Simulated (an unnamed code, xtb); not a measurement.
PBE against PBE0 for Al2(mu-Me)2H4, multiplicity 1. Each level is taken at its own relaxed geometries (xtb for GFN2-xTB; the unnamed code for the rest; where no basis is named, def2-TZVP; DFT functionals carry a dispersion term only where D3 is named).

The structure compared is the lowest at PBE0 among those that both levels reach and that pass the checks made (modes over 15 cm⁻¹, clear bonding, no singlet with degenerate open orbitals and, where defined, T1 under 0.022 for singlets or 0.03 for open shells and <S²> within 0.1 of the pure value). Its geometry at PBE0:

```xyz
14

Al     1.2744    -0.0137     0.1879
Al    -1.2847     0.0141     0.0957
C      0.0230     1.6791    -0.1361
H      0.8583     2.1845     0.3700
H     -0.8351     2.2029     0.3095
H      0.0638     1.9516    -1.1917
H      1.7626    -0.0174     1.6959
H      2.2578    -0.0256    -1.0525
C     -0.0133    -1.6795    -0.1324
H     -0.8830    -2.1834     0.3138
H      0.8104    -2.2020     0.3753
H      0.0219    -1.9551    -1.1874
H     -1.8799     0.0220     1.5647
H     -2.1763     0.0222    -1.2122
```
Charge 0, spin multiplicity 1.

```
quantity                                                                                                                                                   GFN2-xTB    PBE   PBE0  PBE − PBE0
---------------------------------------------------------------------------------------------------------------------------------------------------------  --------  -----  -----  ----------
lost Al–C, Al–C, Al–H, Al–H …; formed Al–H, Al–H, Al–H, Al–H … (bonds: 1 Al–Al, 2 Al–C, 6 Al–H, 1 C–C, 5 C–H) (Cs) above Al2(mu-Me)2(H)4 (C2v) (kcal/mol)         -    6.3    6.3        -0.1
mean Al–Al bond (Å)                                                                                                                                           2.578  2.574  2.561      +0.014
mean Al–H bond (Å)                                                                                                                                            1.552  1.593  1.584      +0.009
mean C–Al bond (Å)                                                                                                                                            2.170  2.147  2.130      +0.017
mean C–H bond (Å)                                                                                                                                             1.106  1.104  1.097      +0.007
highest mode (cm⁻¹)                                                                                                                                            2837   3063   3144         -80
harmonic zero-point energy (kcal/mol)                                                                                                                         56.96  61.53  63.34       -1.81
```

A dash: that level gave no like point that passes the checks.

Energy differences are electronic, without zero-point terms. The ab initio and DFT runs are restricted. Only some starts were tried; other isomers or loose complexes may lie lower. Modes are matched by rank, not by symmetry. 

PBE0 is itself an approximate functional, so these are differences between two approximations. Differences are taken before rounding.
Bonds are judged by distance (1.2 times the sum of covalent radii, 1.32 for bridging hydrogen, 1.5 where pieces are held stiffly; atoms across a flat four-ring of two O, N, S or halogen bridges, and doubly bridged s-block atoms, are not joined).
